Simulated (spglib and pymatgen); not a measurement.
Film: YTc2, P6₃/mmc (No. 194), a = b = 5.3519 Å, c = 8.8697 Å, α = β = 90.00°, γ = 120.00°.

Substrate: Si, Fd-3m, origin choice 1 (No. 227), a = b = c = 5.4437 Å, α = β = γ = 90.00°; face (110).

How well do low-index faces of YTc2 match Si (110)? Give a small common cell within about 3 % in length and 1 % in angle.

This is not unique; one that fits is lattice matching after Zur and McGill, cells up to 250 Å², about 3 % in length and 1 % in angle, strain as put on the film; geometry alone, chemistry at the interface ignored.

| film face | film meshes | substrate meshes | area (Å²) | side 1 (Å) | side 2 (Å) | angle (°) | strain 1 (%) | strain 2 (%) |
|---|---|---|---|---|---|---|---|---|
| (001) | none | – | – | – | – | – | – | – |
| (100) | 3 | 7 | 146.7 | 5.44 | 26.94 | 90.0 | +1.7 | +1.3 |
| (110) | none | – | – | – | – | – | – | – |
| (101) | none | – | – | – | – | – | – | – |

Si: The structure is the DFT-relaxed one (GGA, GGA+U or r2SCAN) of Materials Project entry mp-149.

The structure is the DFT-relaxed one (GGA, GGA+U or r2SCAN) of Materials Project entry mp-1102030. Worked out with spglib and pymatgen to 0.01 Å.
